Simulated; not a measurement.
Subject: the formation energy of the neutral V_Sn in SnO (P4/nmm). Reaction: 54 SnO (P4/nmm) → cell A + Sn (white tin).

Cell A: a supercell of 108 sites of SnO (P4/nmm) with one empty Sn site amid 4 O; partly filled levels (a metallic host or states in the gap) with PBE; spin state with PBE: run without spin, k-point mesh 2×2×2.
```
CELL_PARAMETERS angstrom
     11.50995     0.00000     0.00000
      0.00000    11.50995     0.00000
      0.00000     0.00000    14.28291
ATOMIC_POSITIONS crystal
  Sn 0.00016 0.16683 0.08215
  Sn 0.16506 0.99993 0.25426
  O  0.16627 0.16634 0.00019
  O  0.99986 0.00000 0.99988
  Sn 0.99824 0.16478 0.41474
  Sn 0.16679 0.00003 0.58439
  O  0.16169 0.16234 0.33704
  O  0.99674 0.99996 0.33255
  Sn 0.99978 0.16649 0.74724
  Sn 0.16648 0.00001 0.91936
  O  0.16628 0.16647 0.66641
  O  0.99973 0.00002 0.66670
  Sn 0.99958 0.49999 0.08252
  Sn 0.17106 0.33763 0.25701
  O  0.16636 0.50000 0.00040
  O  0.99967 0.33293 0.00017
  Sn 0.00116 0.49995 0.41275
  Sn 0.16554 0.33222 0.58324
  O  0.15046 0.49998 0.32749
  O  0.99580 0.32823 0.33704
  Sn 0.00053 0.50002 0.74655
  Sn 0.16659 0.33324 0.91974
  O  0.16655 0.50002 0.66458
  O  0.99976 0.33297 0.66640
  Sn 0.00016 0.83317 0.08215
  Sn 0.17102 0.66230 0.25697
  O  0.16626 0.83366 0.00017
  O  0.99967 0.66706 0.00019
  Sn 0.99820 0.83510 0.41474
  Sn 0.16553 0.66780 0.58323
  O  0.16163 0.83753 0.33704
  O  0.99575 0.67166 0.33705
  Sn 0.99979 0.83356 0.74723
  Sn 0.16656 0.66676 0.91972
  O  0.16628 0.83358 0.66639
  O  0.99977 0.66706 0.66640
  Sn 0.33334 0.16623 0.08254
  Sn 0.50169 0.99991 0.25425
  O  0.50040 0.16633 0.00019
  O  0.33333 0.00000 0.99914
  Sn 0.33339 0.16772 0.41275
  Sn 0.49985 0.00003 0.58439
  O  0.50508 0.16233 0.33703
  O  0.33337 0.99989 0.33111
  Sn 0.33332 0.16722 0.74656
  Sn 0.50019 0.00000 0.91935
  O  0.50037 0.16647 0.66641
  O  0.33332 0.00002 0.66626
  Sn 0.33334 0.50002 0.08234
  Sn 0.49572 0.33763 0.25700
  O  0.50031 0.50000 0.00040
  O  0.33334 0.33303 0.00042
  Sn 0.50110 0.33223 0.58324
  O  0.51630 0.49999 0.32749
  O  0.33339 0.31706 0.32754
  Sn 0.33332 0.50003 0.74548
  Sn 0.50008 0.33324 0.91974
  O  0.50009 0.50002 0.66459
  O  0.33332 0.33326 0.66459
  Sn 0.33333 0.83374 0.08251
  Sn 0.49573 0.66231 0.25697
  O  0.50040 0.83366 0.00018
  O  0.33333 0.66697 0.00038
  Sn 0.33337 0.83214 0.41274
  Sn 0.50112 0.66780 0.58324
  O  0.50511 0.83753 0.33705
  O  0.33338 0.68291 0.32742
  Sn 0.33332 0.83280 0.74655
  Sn 0.50010 0.66676 0.91973
  O  0.50037 0.83357 0.66640
  O  0.33332 0.66678 0.66457
  Sn 0.66651 0.16682 0.08214
  Sn 0.83338 0.99996 0.25121
  O  0.83334 0.16653 0.99988
  O  0.66681 0.00000 0.99987
  Sn 0.66852 0.16478 0.41473
  Sn 0.83332 0.00002 0.58475
  O  0.83338 0.16331 0.33255
  O  0.67003 0.99994 0.33254
  Sn 0.66686 0.16649 0.74724
  Sn 0.83334 0.00000 0.91958
  O  0.83332 0.16642 0.66669
  O  0.66692 0.00002 0.66670
  Sn 0.66710 0.49999 0.08252
  Sn 0.83339 0.33162 0.25425
  O  0.83333 0.49999 0.99913
  O  0.66699 0.33292 0.00018
  Sn 0.66558 0.49995 0.41274
  Sn 0.83332 0.33349 0.58438
  O  0.83337 0.49992 0.33110
  O  0.67094 0.32822 0.33703
  Sn 0.66611 0.50002 0.74656
  Sn 0.83333 0.33314 0.91935
  O  0.83332 0.50002 0.66625
  O  0.66687 0.33297 0.66640
  Sn 0.66651 0.83318 0.08215
  Sn 0.83338 0.66825 0.25426
  O  0.83334 0.83348 0.99988
  O  0.66700 0.66707 0.00020
  Sn 0.66856 0.83511 0.41474
  Sn 0.83332 0.66655 0.58439
  O  0.83339 0.83661 0.33254
  O  0.67100 0.67167 0.33705
  Sn 0.66685 0.83356 0.74724
  Sn 0.83333 0.66686 0.91936
  O  0.83332 0.83362 0.66671
  O  0.66688 0.66707 0.66641
```

Reference: Sn (white tin, I4₁/amd), 2 atoms in the cell, k-point mesh 22×22×22 on the run's own vectors. Conventional cell: a = b = 5.863 Å, c = 3.168 Å, α = β = γ = 90.00°.

Reference: SnO (P4/nmm), 108 atoms in the cell, the relaxed perfect crystal repeated, atoms not moved again, k-point mesh 2×2×2 on the run's own vectors.

All numbers come from an electronic-structure code, plane waves with PAW, the program's default PAW set, cutoff 420 eV, 500 eV for r2SCAN. The structures are at rest with PBE+D3(BJ), within the held lattices; other levels are single points on them. Neutral cells; Fermi-Dirac smearing of at most 0.10 eV in the solids, energies taken to zero width. The lattices are those relaxed with PBE+D3(BJ), so at other levels the solids can be strained, which adds to the spread. Larger cells are relaxed from a start prepared with the learned potential CHGNet, on a coarser mesh till forces fall under 0.03 eV/Å, which some starts already meet. A dispersion term (D3(BJ), or D4 for r2SCAN) was computed beside these levels and is taken off wherever the name lacks it. The PAW files were made for PBE and serve at the other functionals too. Space groups of crystals are read within 0.01 Å. Static lattices, no vibrational contributions. Cells are local rest points, mostly with their start's symmetry. Spin-orbit coupling is left out. No correction for cell size. Mesh and cell size may move defect energies by 0.1 eV or more. The value holds for the reservoirs listed; other chemical potentials shift it. Cell A has symmetry P4mm within 0.02 Å and got no random move, so less symmetric positions, which may lie lower, weren't tried.

### Question
What is the computed value (PBE)?

### Answer
1.46 eV, for 54 SnO (P4/nmm) → cell A + Sn (white tin).

### Question
How does the value move with the functional?

### Answer
| Functional | value (eV) | less PBE |
|---|---|---|
| PBE+D3(BJ) | 1.83 | 0.37 |
| r2SCAN+D4 | 1.70 | 0.24 |

The levels shown span 0.37 eV, from PBE (1.46) to PBE+D3(BJ) (1.83).
